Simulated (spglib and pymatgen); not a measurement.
Space group P3m1 (No. 156); a = b = 3.924 Å, c = 6.287 Å, α = β = 90.00°, γ = 120.00°

| atom | site | symmetry | x | y | z |
|---|---|---|---|---|---|
| Sc | 1b | 3m. | 0.3333 | 0.6667 | 0.0139 |
| Cu | 1c | 3m. | 0.6667 | 0.3333 | 0.6208 |
| Se | 1c | 3m. | 0.6667 | 0.3333 | 0.2399 |
| Se | 1a | 3m. | 0.0000 | 0.0000 | 0.7534 |

All Se atoms are moved by 0.15 Å along [001], the rest is kept.

Q: Which space group has the crystal after this change?

A: Trigonal, point group 3m (order 6, from 6), Pearson symbol hP4. Geometry alone; nothing is said of energy. Sites in one of the equivalent settings:

Space group P3m1 (No. 156); a = b = 3.924 Å, c = 6.287 Å, α = β = 90.00°, γ = 120.00°

| atom | site | symmetry | x | y | z |
|---|---|---|---|---|---|
| Sc | 1b | 3m. | 0.3333 | 0.6667 | 0.0139 |
| Cu | 1c | 3m. | 0.6667 | 0.3333 | 0.6208 |
| Se | 1c | 3m. | 0.6667 | 0.3333 | 0.2638 |
| Se | 1a | 3m. | 0.0000 | 0.0000 | 0.7772 |

The structure is the DFT-relaxed one (GGA, GGA+U or r2SCAN) of Materials Project entry mp-1219312. By spglib and pymatgen, symprec 0.01 Å.
